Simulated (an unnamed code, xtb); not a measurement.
One start, two levels: In(Me)3(NH3) (intended: bonds 9 C–H, 3 C–In, 3 H–N, 1 In–N), torsions set: C2-In1-C6-H7 = -60 deg, C2-In1-C10-H11 = -60 deg.

```xyz
17

In    -0.0658    -0.0309     0.4996
C     -2.2591     0.3863     0.4151
H     -2.5749     0.5659    -0.6103
H     -2.5069     1.2661     1.0064
H     -2.8273    -0.4572     0.8033
C      1.3510     1.6265     0.9797
H      1.2768     2.4282     0.2461
H      2.3785     1.2653     0.9909
H      1.1287     2.0426     1.9614
C      0.6412    -2.1446     0.6476
H      0.2549    -2.6136     1.5507
H      1.7288    -2.1873     0.6796
H      0.3018    -2.7258    -0.2065
N      0.2597     0.1270    -1.9764
H      1.2465     0.1443    -2.2117
H     -0.1688     0.9745    -2.3337
H     -0.1657    -0.6675    -2.4420
```
Charge 0, spin multiplicity 1.

With GFN2-xTB in xtb the first stationary point (minimum) lies 0.46 kcal/mol below the start; the intended bonds are there; point group C1.

### Question
What does PBE0/def2-TZVP with def2 ECPs, restricted as run in the unnamed code give from the same start?

### Answer
The same connectivity: the first stationary point (minimum) lies 1.81 kcal/mol below the start; the intended bonds are there; point group C3.
Bonds (Å): In1–C2 2.180, In1–C6 2.180, In1–C10 2.180, In1–N14 2.445, C2–H3 1.093, C2–H4 1.093, C2–H5 1.093, C6–H7 1.093, C6–H8 1.093, C6–H9 1.093, C10–H11 1.093, C10–H12 1.093, C10–H13 1.093, N14–H15 1.013 (the first ones only); angles (°): C2–In1–C6 118.9, C2–In1–C10 118.8, C2–In1–N14 96.2, C6–In1–C10 118.9, C6–In1–N14 96.2, C10–In1–N14 96.2, In1–C2–H3 111.5, In1–C2–H4 110.4, In1–C2–H5 111.4, H3–C2–H4 107.4, H3–C2–H5 108.5, H4–C2–H5 107.4, In1–C6–H7 111.4, In1–C6–H8 111.5 (the first ones only).  Bonds are judged by distance (1.2 times the sum of covalent radii, 1.32 for bridging hydrogen, 1.5 where pieces are held stiffly; atoms across a flat four-ring of two O, N, S or halogen bridges, and doubly bridged s-block atoms, are not joined).
